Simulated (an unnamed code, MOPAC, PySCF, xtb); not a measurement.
Torsion Cl1–Te2–Se3–H4 in ClHSeTe (SMILES Cl[Te][SeH]); at each angle all else is relaxed with GFN2-xTB, and the levels are single points there.
Geometry at 270° (charge 0, multiplicity 1):
```xyz
4

Cl     2.076    -0.794     0.119
Te     0.864     1.165    -0.330
Se    -1.368     0.457     0.444
H     -1.897    -0.103    -0.788
```

On the grid 0° to 330°, 0° is the highest and 270° the lowest point at MP2/CBS(def2-TZVPP, def2-QZVPP) + ΔCCSD(T)/def2-TZVPP.

Rows in STO-3G carry no dispersion term and start afresh at each structure; the Pople sets are all-electron and without relativity. The state reached by AM1 isn't checked.

Programs: unnamed code (Gaussian basis) for Hartree–Fock, density functionals and correlated methods; MOPAC for AM1 (differences of heats of formation); PySCF for STO-3G rows; xtb for the GFN methods. Each number belongs to the level named beside it. In def2 rows elements past Kr take small-core potentials, without spin–orbit coupling.

**Question.** One of these levels gives 10.80 kcal/mol for the energy at 0° less that at 270°. Which one is it?
(A) HF/STO-3G
(B) r2SCAN/def2-TZVPP
(C) GFN1-xTB
(D) AM1

**Answer.** B, r2SCAN/def2-TZVPP. The others give 1.21 (AM1), 6.80 (GFN1-xTB), 5.85 (HF/STO-3G)

The unnamed code is an electronic-structure program.
